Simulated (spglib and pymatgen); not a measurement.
Simulated powder pattern, Cu Kα1, λ = 1.54056 Å (kinematic, ideal powder, no thermal factors, no anomalous dispersion; the 14 strongest lines at most, above 1 %, up to 2θ = 90°):

```tsv
2θ (°)	I/Imax (%)
21.33	25
26.40	24
27.52	69
30.68	100
34.48	77
34.78	43
35.38	32
37.10	20
40.38	12
42.19	36
44.18	24
45.88	11
56.40	15
57.42	16
```

Question: To which candidate does the pattern belong?
A) Sr4Cl6O, P6₃mc (No. 186), a = b = 9.5018 Å, c = 7.2381 Å, α = β = 90.00°, γ = 120.00°
B) Sr5(Br4Cl)2, P4/n, origin choice 1 (No. 85), a = b = 11.5270 Å, c = 7.0566 Å, α = β = γ = 90.00°
C) Re3Br8Cl, Cm (No. 8), a = 16.7606 Å, b = 10.7701 Å, c = 9.8783 Å, α = γ = 90.00°, β = 119.74°
D) Sr(AlCl4)2, P2/c (No. 13), a = 7.2975 Å, b = 7.0215 Å, c = 12.6884 Å, α = γ = 90.00°, β = 94.45°

Answer: B, Sr5(Br4Cl)2, P4/n, origin choice 1 (No. 85), a = b = 11.5270 Å, c = 7.0566 Å, α = β = γ = 90.00°

Other candidates: Sr4Cl6O, DFT-relaxed, Materials Project mp-23321; Sr(AlCl4)2, DFT-relaxed, Materials Project mp-628726; Re3Br8Cl, DFT-relaxed, Materials Project mp-1219236.

Structure: Materials Project mp-28021, relaxed with DFT. Analysis: spglib and pymatgen, 0.01 Å.
